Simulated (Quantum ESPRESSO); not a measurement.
Field gradients of Cs₃BiBr₆ from PBE PAW (JTH datasets; density from pw.x of a modified build of Quantum ESPRESSO, gradients reconstructed from it by a script), 20 Ha, k-mesh 3×3×3 through Γ:

```
CELL_PARAMETERS angstrom
      0.00000     6.28933     6.28933
      6.28933     0.00000     6.28933
      6.28933     6.28933     0.00000
ATOMIC_POSITIONS crystal
  Cs 0.75000 0.75000 0.75000
  Cs 0.25000 0.25000 0.25000
  Cs 0.50000 0.50000 0.50000
  Bi 0.00000 0.00000 0.00000
  Br 0.77171 0.22829 0.22829
  Br 0.22829 0.77171 0.77171
  Br 0.22829 0.77171 0.22829
  Br 0.77171 0.22829 0.77171
  Br 0.22829 0.22829 0.77171
  Br 0.77171 0.77171 0.22829
```
The cell comes from the Materials Project (a computed structure). It is Cs3BiBr6 in Fm-3m; whether this form has been observed was not checked. Stability against distortions was not tested.

Vzz is the sum of three terms, each taken along its main axis: the smooth valence density, the ions (nucleus and frozen core) with the augmentation charges of all other spheres, and the all-electron minus smooth density in the atom's own sphere. The split hangs on the datasets.  Cores are frozen. Against all-electron runs on small test molecules, this scheme's |Vzz| missed by −5 % on Br.

```
site                          smooth valence density  ions and other spheres  own sphere  Vzz (a.u.)
----------------------------  ----------------------  ----------------------  ----------  ----------
Br (atoms 5, 6, 7, 8, 9, 10)                  -0.088                   0.141         [?]         [?]
```

Q: What belongs in the gaps?

A: 
- Br (atoms 5, 6, 7, 8, 9, 10), own sphere: 1.972
- Br (atoms 5, 6, 7, 8, 9, 10), Vzz (a.u.): 2.025
